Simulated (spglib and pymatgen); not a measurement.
Simulated powder pattern, Cu Kα, λ = 1.54184 Å (kinematic, ideal powder, no thermal factors, no anomalous dispersion; the 14 strongest lines at most, above 1 %, up to 2θ = 90°):

```
2θ (°)  I/Imax (%)
------  ----------
24.12           25
34.38           45
38.59           55
42.44          100
49.41          4.1
55.72          5.9
64.39           12
67.13           52
72.47           14
77.65          3.6
82.73           15
85.24           11
87.75           13
```

**Question.** To which candidate does the pattern belong?
(A) NbSiPt, Pnma (No. 62), a = 6.4792 Å, b = 3.8274 Å, c = 7.3899 Å, α = β = γ = 90.00°
(B) Nb6PtAu, Pm-3 (No. 200), a = b = c = 5.2171 Å, α = β = γ = 90.00°
(C) NbGePt, Pnma (No. 62), a = 6.5503 Å, b = 3.9017 Å, c = 7.5719 Å, α = β = γ = 90.00°

**Answer.** B, Nb6PtAu, Pm-3 (No. 200), a = b = c = 5.2171 Å, α = β = γ = 90.00°

Other candidates: NbSiPt, DFT-relaxed, Materials Project mp-10469; NbGePt, DFT-relaxed, Materials Project mp-1103346.

The structure is the DFT-relaxed one (GGA, GGA+U or r2SCAN) of Materials Project entry mp-1220356. (spglib and pymatgen; tolerance 0.01 Å.)
